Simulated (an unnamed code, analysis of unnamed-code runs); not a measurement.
## VP2O7 (P2_1): a line between two V sites for an added hole

Question: does an added hole stay on the V atom where it is started in VP2O7 (P2_1), and if so, how high is the barrier for a hop to another V site nearby? Model: a cell of 80 host atoms.

Program: the unnamed code. Level of theory: plane-wave PAW DFT, PBEsol+U; relaxation of all atoms of a supercell at fixed charge in a uniform background; PAW set soft_1. Results are calculated unless marked as measured.

This is a report of a sequence of runs, with most program output left out.

## (1) Starting point

The cell holds 80 atoms: 8 V, 16 P and 56 O. Cell: a = 12.316 Å, b = 10.774 Å, c = 12.316 Å, α = 131.2°, β = 99.6°, γ = 107.1°. It derives from VP2O7 (space group P2_1). Nearest the centre at fractional (0.626, 0.250, 0.376): O63 at 1.61 Å, O51 at 1.76 Å, P15 at 1.94 Å, O28 at 2.07 Å, O59 at 2.30 Å, O77 at 2.55 Å, V3 at 2.57 Å, V7 at 2.57 Å.

Hubbard terms: V d 4.0 eV. They were chosen, not fitted, to curb self-interaction in the shells named, the trial site's among them. The two sites are V7 and V3. The cell's shortest repeat is 9.6 Å. The host's moments were started ferromagnetic, high spin; both sites carry the same spin direction.

## (2) The cell without the carrier

The neutral cell is relaxed first, from small random displacements, so that bond lengths and moments with the carrier can be set beside those of a relaxed cell without it.

neutral.relax/input.yaml reads:

```yaml
crystal:
  lattice:
    - [-6.69621876, 7.95125053, 6.60479662]
    - [2.93641329, -7.95125053, 6.65077796]
    - [6.69621876, 7.95125053, -6.60479662]
  atoms:
    - { symbol: V, position: [0.137301, 0.03015, 0.894459], spin: 1.0 }
    - { symbol: V, position: [0.137301, 0.53015, 0.394459], spin: 1.0 }
    - { symbol: V, position: [0.637301, 0.03015, 0.394459], spin: 1.0 }
    - { symbol: V, position: [0.637301, 0.53015, 0.894459], spin: 1.0 }
    - { symbol: V, position: [0.11431, 0.46985, 0.857151], spin: 1.0 }
    - { symbol: V, position: [0.11431, 0.96985, 0.357151], spin: 1.0 }
    - { symbol: V, position: [0.61431, 0.46985, 0.357151], spin: 1.0 }
    - { symbol: V, position: [0.61431, 0.96985, 0.857151], spin: 1.0 }
[... 68 atom lines left out ...]
    - { symbol: O, position: [0.491575, 0.19275, 0.148987] }
    - { symbol: O, position: [0.491575, 0.69275, 0.648987] }
    - { symbol: O, position: [0.991575, 0.19275, 0.648987] }
    - { symbol: O, position: [0.991575, 0.69275, 0.148987] }
basis:
  ecutwfc: 420
  xc_grid: 2
hamiltonian:
  xc: pbesol
  hubbard:
    sites: [{ species: V, l: d, u_eff: 4.0 }]
    projectors: ortho-atomic
  pseudopotentials: { kind: paw, paw: { folder: soft_1 }, xc_functional: pbe }
kpoints:
  mp_grid: { grid: [1, 1, 1] }
magnetization:
  spin_polarized: true
  initial_magnetization: 8
  spin_locking: { lock_magnetization: hard }
scf:
  occupations: { method: fermi_dirac, width: 0.01 }
  max_iter: 120
  lower_state_search: "off"
output:
  forces: true
relax:
  f_tol: 0.02
  max_steps: 70
  random_displacement: { amplitude: 0.04, seed: 7451 }
checkpoint:
  write: "../neutral.relax.run"
  compress: false
  write_wavefunctions: true
  write_every: 100000
```

Launch:

```sh
$ dft run input.yaml --threads 32 --pin off --max-ram 84787MiB --backend cuda --events-out ev --progress --plain --runs-dir out --max-vram 78GiB
```

Run time: 10 s. Hardware: 1 × NVIDIA GB200 with 32 threads of Arm Neoverse V2, shared host; peak memory 1.4 GiB.

The largest displacement from an ideal site is 0.023 Å.

## (3) The hole on the first site

The nearest neighbour or neighbours of the site start displaced and the site's starting moment is changed by the carrier's spin, since a carrier doesn't trap itself in the undistorted lattice.

A.relax/input.yaml reads:

```yaml
crystal:
  lattice:
    - [-6.69621876, 7.95125053, 6.60479662]
    - [2.93641329, -7.95125053, 6.65077796]
    - [6.69621876, 7.95125053, -6.60479662]
  atoms:
    - { symbol: V, position: [0.13723, 0.029898, 0.894231], spin: 1.0 }
    - { symbol: V, position: [0.137253, 0.529995, 0.394266], spin: 1.0 }
    - { symbol: V, position: [0.637045, 0.030037, 0.394118], spin: 1.0 }
    - { symbol: V, position: [0.637091, 0.529972, 0.894104], spin: 1.0 }
    - { symbol: V, position: [0.114096, 0.469051, 0.85641], spin: 1.0 }
    - { symbol: V, position: [0.113894, 0.96886, 0.356295], spin: 1.0 }
    - { symbol: V, position: [0.614136, 0.469088, 0.356209] }
    - { symbol: V, position: [0.614252, 0.969207, 0.856364], spin: 1.0 }
[... 68 atom lines left out ...]
    - { symbol: O, position: [0.497651, 0.204916, 0.159281] }
    - { symbol: O, position: [0.491619, 0.690632, 0.648603] }
    - { symbol: O, position: [0.991318, 0.190523, 0.648587] }
    - { symbol: O, position: [0.991341, 0.69046, 0.148419] }
total_charge: 1
basis:
  ecutwfc: 420
  xc_grid: 2
hamiltonian:
  xc: pbesol
  hubbard:
    sites: [{ species: V, l: d, u_eff: 4.0 }]
    projectors: ortho-atomic
  pseudopotentials: { kind: paw, paw: { folder: soft_1 }, xc_functional: pbe }
kpoints:
  mp_grid: { grid: [1, 1, 1] }
magnetization:
  spin_polarized: true
  initial_magnetization: 7
  spin_locking: { lock_magnetization: hard }
scf:
  occupations: { method: fermi_dirac, width: 0.01 }
  max_iter: 120
  lower_state_search: "off"
output:
  forces: true
relax:
  f_tol: 0.015
  max_steps: 70
  escape_saddle: false
checkpoint:
  write: "../A.relax.run"
  compress: false
  write_wavefunctions: true
  write_every: 100000
```

Elapsed: 27 s, on 1 × NVIDIA GB200 with 32 threads; peak memory 1.5 GiB; 97 s of CPU time.

Relaxation path:

| step | energy less that of the first step (eV) | largest force component (eV/Å) |
| --- | --- | --- |
| 1 | 0.0000 | 2.8468 |
| 2 | -0.4782 | 1.6084 |
| 3 | 0.6073 | 2.9695 |
| 4 | -0.7012 | 0.2199 |
| 5 | -0.7110 | 0.1429 |
| 6 | -0.3392 | 1.5127 |
| 7 | -0.7202 | 0.0703 |
| 8 | -0.7218 | 0.0465 |
| 9 | -0.7232 | 0.0489 |
| 10 | -0.7246 | 0.0668 |
| 11 | -0.7255 | 0.0505 |
| 12 | -0.7265 | 0.0332 |
| 13 | -0.7272 | 0.0360 |
| 14 | -0.7276 | 0.0263 |
| 15 | -0.7278 | 0.0158 |
| 16 | -0.7280 | 0.0109 |

Relaxation steps 3, 6 were tried and not accepted.

The atoms that moved most (Å):

| atom | dx | dy | dz | length |
| --- | --- | --- | --- | --- |
| O68 | 0.062 | 0.055 | 0.096 | 0.127 |
| O59 | -0.072 | 0.078 | 0.005 | 0.106 |
| O44 | -0.005 | 0.088 | -0.044 | 0.099 |
| O27 | -0.034 | -0.085 | -0.017 | 0.093 |
| O54 | 0.030 | -0.067 | -0.027 | 0.078 |
| O28 | -0.041 | 0.001 | -0.050 | 0.064 |
| O72 | -0.049 | -0.038 | -0.012 | 0.063 |
| O77 | -0.045 | -0.043 | -0.004 | 0.062 |

The moves above count from the input, in which the site's nearest neighbours were already displaced; the distances below compare with the cell without the carrier.

Distances from V7 without and with the hole:

| atom | without (Å) | with (Å) |
| --- | --- | --- |
| O68 | 1.94 | 1.83 |
| O54 | 1.88 | 1.86 |
| O63 | 1.93 | 1.86 |
| O77 | 1.94 | 1.87 |
| O59 | 1.88 | 1.87 |
| O76 | 1.95 | 1.89 |

The largest changes of the moments are -0.80 μB on V7, 0.02 μB on O44 and 0.02 μB on O54. The largest part sits on the chosen site.

## (4) The hole on the second site

The same start is made on the second site, to get the end of the hop.

B.relax/input.yaml reads:

```yaml
crystal:
  lattice:
    - [-6.69621876, 7.95125053, 6.60479662]
    - [2.93641329, -7.95125053, 6.65077796]
    - [6.69621876, 7.95125053, -6.60479662]
  atoms:
    - { symbol: V, position: [0.13723, 0.029898, 0.894231], spin: 1.0 }
    - { symbol: V, position: [0.137253, 0.529995, 0.394266], spin: 1.0 }
[... 12 atom lines left out ...]
    - { symbol: P, position: [0.664982, 0.449877, 0.604611] }
[... 12 atom lines left out ...]
    - { symbol: O, position: [0.601367, 0.978538, 0.218023] }
[... 22 atom lines left out ...]
    - { symbol: O, position: [0.704255, 0.294097, 0.541338] }
[... 7 atom lines left out ...]
    - { symbol: O, position: [0.749438, 0.422254, 0.34656] }
[... 3 atom lines left out ...]
    - { symbol: O, position: [0.577765, 0.398613, 0.461158] }
[... 13 atom lines left out ...]
    - { symbol: O, position: [0.49146, 0.190566, 0.148481] }
[... 2 atom lines left out ...]
    - { symbol: O, position: [0.991341, 0.69046, 0.148419] }
total_charge: 1
basis:
  ecutwfc: 420
  xc_grid: 2
hamiltonian:
  xc: pbesol
  hubbard:
    sites: [{ species: V, l: d, u_eff: 4.0 }]
    projectors: ortho-atomic
  pseudopotentials: { kind: paw, paw: { folder: soft_1 }, xc_functional: pbe }
kpoints:
  mp_grid: { grid: [1, 1, 1] }
magnetization:
  spin_polarized: true
  initial_magnetization: 7
  spin_locking: { lock_magnetization: hard }
scf:
  occupations: { method: fermi_dirac, width: 0.01 }
  max_iter: 120
  lower_state_search: "off"
output:
  forces: true
relax:
  f_tol: 0.015
  max_steps: 70
  escape_saddle: false
checkpoint:
  write: "../B.relax.run"
  compress: false
  write_wavefunctions: true
  write_every: 100000
```

Elapsed: 28 s, on 1 × NVIDIA GB200 with 32 threads; peak memory 1.5 GiB.

Distances from V3 without and with the hole:

| atom | without (Å) | with (Å) |
| --- | --- | --- |
| O30 | 1.94 | 1.83 |
| O28 | 1.88 | 1.86 |
| O71 | 1.93 | 1.86 |
| O51 | 1.94 | 1.87 |
| O43 | 1.88 | 1.87 |
| O36 | 1.95 | 1.89 |

The largest changes of the moments are -0.80 μB on V3, 0.02 μB on O58 and 0.02 μB on O28. The largest part sits on the chosen site.

## (5) Points on the line between the two structures

All atoms move on the straight line between the two relaxed structures, 2.19 amu^1/2 Å long in mass-weighted terms. Each point starts from the state of the point before, once from either end, so that both localised states can be followed; the midpoint is also started with the carrier shared.

A.x0500/input.yaml reads:

```yaml
crystal:
  lattice:
    - [-6.69621876, 7.95125053, 6.60479662]
    - [2.93641329, -7.95125053, 6.65077796]
    - [6.69621876, 7.95125053, -6.60479662]
  atoms:
    - { symbol: V, position: [0.136749, 0.029014, 0.892945], spin: 1.0 }
    - { symbol: V, position: [0.137394, 0.529441, 0.393729], spin: 1.0 }
[... 12 atom lines left out ...]
    - { symbol: P, position: [0.664005, 0.44842, 0.603066] }
[... 12 atom lines left out ...]
    - { symbol: O, position: [0.597372, 0.972433, 0.207118] }
[... 22 atom lines left out ...]
    - { symbol: O, position: [0.703342, 0.301577, 0.543254] }
[... 7 atom lines left out ...]
    - { symbol: O, position: [0.747887, 0.420243, 0.344499] }
[... 3 atom lines left out ...]
    - { symbol: O, position: [0.579456, 0.398545, 0.458333] }
[... 13 atom lines left out ...]
    - { symbol: O, position: [0.492612, 0.19531, 0.14963] }
[... 2 atom lines left out ...]
    - { symbol: O, position: [0.992507, 0.696247, 0.151023] }
total_charge: 1
basis:
  ecutwfc: 420
  xc_grid: 2
hamiltonian:
  xc: pbesol
  hubbard:
    sites: [{ species: V, l: d, u_eff: 4.0 }]
    projectors: ortho-atomic
  pseudopotentials: { kind: paw, paw: { folder: soft_1 }, xc_functional: pbe }
kpoints:
  mp_grid: { grid: [1, 1, 1] }
magnetization:
  spin_polarized: true
  initial_magnetization: 7
  spin_locking: { lock_magnetization: hard }
scf:
  occupations: { method: fermi_dirac, width: 0.01 }
  max_iter: 120
  lower_state_search: "off"
output:
  forces: true
  eigenvalues: true
  eigenstates: { localisation: true }
  write_density: true
  write_potential: true
  volumetric_format: npy
checkpoint:
  read: "../A.x0375.run"
  write: "../A.x0500.run"
  compress: false
  write_wavefunctions: true
  write_every: 100000
```

Run time: 3.2 s. Hardware: 1 × NVIDIA GB200 with 32 threads; peak memory 1.3 GiB.

States next to the filling edge at the first k-point, on the run's own zero (eigenstates.tsv). The participation number counts the atoms that a state is spread over, of 80; bands count from 0.

| spin | band | energy (eV) | occupation | participation | largest share on | share |
| --- | --- | --- | --- | --- | --- | --- |
| down | 250 | 2.861 | 1.00 | 32.8 | O58 | 0.06 |
| down | 251 | 2.970 | 1.00 | 14.3 | O61 | 0.13 |
| down | 252 | 3.069 | 1.00 | 14.2 | O71 | 0.15 |
| down | 253 | 3.113 | 1.00 | 24.2 | O43 | 0.09 |
| down | 254 | 3.143 | 1.00 | 28.3 | O43 | 0.06 |
| down | 255 | 3.254 | 1.00 | 13.2 | O74 | 0.15 |
| down | 256 | 4.519 | 0.00 | 1.8 | V7 | 0.74 |
| down | 257 | 4.554 | 0.00 | 2.0 | V7 | 0.71 |
| down | 258 | 4.592 | 0.00 | 2.0 | V7 | 0.70 |
| down | 259 | 5.945 | 0.00 | 3.2 | V8 | 0.54 |
| down | 260 | 6.031 | 0.00 | 3.3 | V8 | 0.50 |
| up | 257 | 3.201 | 1.00 | 38.4 | V8 | 0.07 |
| up | 258 | 3.293 | 1.00 | 27.7 | V1 | 0.10 |
| up | 259 | 3.348 | 1.00 | 16.5 | V4 | 0.19 |
| up | 260 | 3.366 | 1.00 | 14.2 | V5 | 0.22 |
| up | 261 | 3.515 | 1.00 | 15.8 | V6 | 0.18 |
| up | 262 | 3.718 | 1.00 | 5.4 | V3 | 0.38 |
| up | 263 | 4.243 | 0.00 | 2.1 | V7 | 0.69 |
| up | 264 | 4.336 | 0.00 | 2.2 | V7 | 0.66 |
| up | 265 | 4.387 | 0.00 | 2.2 | V7 | 0.66 |
| up | 266 | 5.171 | 0.00 | 4.1 | V8 | 0.46 |
| up | 267 | 5.238 | 0.00 | 5.0 | V2 | 0.35 |

Under PBEsol+U (4 eV) at the zone centre alone, the highest filled state is spin up, spread over 5 of 80 atoms, and the lowest empty one, 0.53 eV above it, is spin up, spread over 2 of 80 atoms.

Free energies from the first end:

| started from | fraction | energy (eV) | moment change on V7 (μB) | on V3 (μB) |
| --- | --- | --- | --- | --- |
| first site | 0 | 0.000 | -0.80 | 0.00 |
| first site | 0.125 | 0.017 | -0.79 | -0.01 |
| first site | 0.25 | 0.068 | -0.78 | -0.01 |
| first site | 0.375 | 0.150 | -0.76 | -0.02 |
| first site | 0.5 | 0.262 | -0.73 | -0.03 |
| first site | 0.625 | 0.146 | -0.02 | -0.77 |
| second site | 0.875 | 0.017 | -0.01 | -0.79 |
| second site | 0.75 | 0.066 | -0.02 | -0.78 |
| second site | 0.625 | 0.146 | -0.02 | -0.77 |
| second site | 0.5 | 0.254 | -0.03 | -0.73 |
| second site | 0.375 | 0.150 | -0.76 | -0.02 |
| shared | 0.5 | 0.262 | -0.73 | -0.03 |
| second site | 1 | 0.000 | -0.01 | -0.80 |

## (6) Outcome

| Item | Value |
| --- | --- |
| barrier forward | 0.25 eV |
| barrier backward | 0.25 eV |
| distance of the two sites without the carrier | 5.13 Å |
| carrier at the midpoint | on one site |

**Reading.** On this line the hole must cross 0.25 eV to hop 5.13 Å; both ends have the same energy within 0.005 eV. At the midpoint the lowest state found keeps the carrier on one site. With an assumed attempt frequency of 1e13 per second the rate at 300 K would be 5e+08 per second for this barrier, if every crossing succeeded. A straight line need not be the lowest path, so the true barrier at this U can be lower, or higher if the ends can still break their symmetry; the top can also fall between the computed points, which would raise it. The second site lies about half a repeat away: the first meets it and its image at 5.13 and 5.66 Å, so the cell models a chain, and nothing is concluded on the coupling of a single pair. A shorter hop, 4.82 Å to V8, was not computed. No run compares the localised hole with one spread in the band, so its binding is unknown and the barrier may exceed it. The magnetic order was assumed and need not be the ground state. The total moment is locked, so a carrier of the other spin direction was not tried. The program's search for lower electronic states was switched off in all runs, so that each state is followed; none is shown to be the lowest at its structure. No image-charge correction is applied; it nearly cancels along the line while the charge stays localised. What this leaves open: sampling at the zone centre alone can move energies of charged and open-shell states by tenths of an eV or more in cells of this size; gap and trapping depend on the U chosen (V d 4.0 eV).

[Logs are printed without paths, hosts, clocks, repeated set-up lines and the standing remarks that a program may print on its own settings, such as how far it seeks lower states.]

[Hosts, paths, dates, database ids (printed as entryN), source tags and the programs' standing remarks are cut or masked in the printed files.]
